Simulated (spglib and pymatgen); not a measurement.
```cif
data_Mo2Rh2
_chemical_formula_sum 'Mo2 Rh2'
_space_group_name_H-M_alt 'Pmma'
_space_group_IT_number 51
_space_group_name_Hall '-P 2a 2a'
_cell_length_a 4.41579
_cell_length_b 2.73491
_cell_length_c 4.81316
_cell_angle_alpha 90.000
_cell_angle_beta 90.000
_cell_angle_gamma 90.000
loop_
_atom_site_label
_atom_site_type_symbol
_atom_site_symmetry_multiplicity
_atom_site_Wyckoff_symbol
_atom_site_fract_x
_atom_site_fract_y
_atom_site_fract_z
_atom_site_occupancy
Mo1 Mo 2 e 0.75000 0.00000 0.17087 1
Rh1 Rh 2 f 0.25000 0.50000 0.32662 1
```

Question: How many optical modes are there at Γ, of which symmetry, and which show in IR and Raman spectra?

Answer: Point group mmm, 4 atoms in the primitive cell, 12 modes. Γ = 2Ag + 2B2g + 2B3g + 2B1u + 2B2u + 2B3u. Acoustic: B1u + B2u + B3u. IR active: B1u + B2u + B3u. Raman active: 2Ag + 2B2g + 2B3g. Silent: none. (Labels as in phonopy's character tables, standard setting.)

Question: Can this crystal be polar, piezoelectric or chiral, and how many independent tensor components has it?

Answer: 
```
Item                                                                                   Result
------------------------  -------------------------------------------------------------------
Point group                                                                               mmm
Centre of inversion                                                                       yes
Chiral (Sohncke) group                                                                     no
Spontaneous polarisation                                                            forbidden
Dielectric tensor                                       3 independent; non-zero ε11, ε22, ε33
Piezoelectric tensor                                                                 all zero
Elastic tensor            9 independent; non-zero C11, C12, C13, C22, C23, C33, C44, C55, C66
```

(Cartesian frame: a along x, b in the xy plane; Voigt indices.)

Structure: Materials Project mp-12595, relaxed with DFT. Analysis: spglib and pymatgen, 0.01 Å.
